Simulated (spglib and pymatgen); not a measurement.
Space group P4/nmm, origin choice 1 (No. 129); a = 4.0243 Å, b = 4.0243 Å, c = 6.3630 Å, α = 90.00°, β = 90.00°, γ = 90.00°

| atom | site | symmetry | x | y | z |
|---|---|---|---|---|---|
| Ho | 2c | 4mm | 0.0000 | 0.5000 | 0.3112 |
| Fe | 2a | -4m2 | 0.0000 | 0.0000 | 0.0000 |
| Si | 2c | 4mm | 0.5000 | 0.0000 | 0.1797 |

Problem. How many optical modes are there at Γ, of which symmetry, and which show in IR and Raman spectra?

Solution. Point group 4/mmm, 6 atoms in the primitive cell, 18 modes. Γ = 2A1g + B1g + 3Eg + 3A2u + 3Eu. Acoustic: A2u + Eu. IR active: 2A2u + 2Eu. Raman active: 2A1g + B1g + 3Eg. Silent: none. (Labels as in phonopy's character tables, standard setting.)

Structure: Materials Project mp-1018725, relaxed with DFT. By spglib and pymatgen, symprec 0.01 Å.
